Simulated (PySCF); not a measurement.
Gas-phase reaction: B2H6 + 2 C4H6 (butadiene) ⇌ 2 BH + 4 C2H4

Energies from PySCF, thermal terms from the rigid-rotor harmonic-oscillator model, ideal gas at 1 bar. † marks an energy on the PBE0/def2-TZVP geometry and frequencies. MP2 and CCSD(T) freeze the core. All species are closed-shell singlets. B3LYP is the form with VWN-RPA correlation. MP2 isn't extrapolated to the basis-set limit; its ΔH°(298 K) is 898.4 kJ in def2-SVP and 889.3 kJ in def2-TZVPP. CCSD(T) isn't extrapolated to the basis-set limit; its ΔH°(298 K) is 816.4 kJ in def2-SVP and 809.4 kJ in def2-TZVPP. The harmonic model lacks anharmonicity and excited electronic states, which grow with temperature; levels with a mode under 35 cm⁻¹ are left out. Internal rotation in C4H6 (butadiene) is treated as a harmonic vibration of one conformer, which makes the entropy rough.

```csv
level,"ΔE electronic, kJ","ΔH°(298 K), kJ","ΔS°(298 K), J/K","ΔG°(800 K), kJ"
B3LYP/def2-TZVP†,872,842,434,494
BLYP/def2-TZVP†,853,822,434,475
CCSD(T)/def2-SVP†,847,816,434,469
HF/def2-TZVP†,721,690,434,343
MP2/def2-SVP†,929,898,434,551
MP2/def2-TZVPP†,920,889,434,542
r2SCAN/def2-TZVP†,975,944,434,597
```
ΔH° is lowest at HF/def2-TZVP† and highest at r2SCAN/def2-TZVP†. No reference value is set beside these.
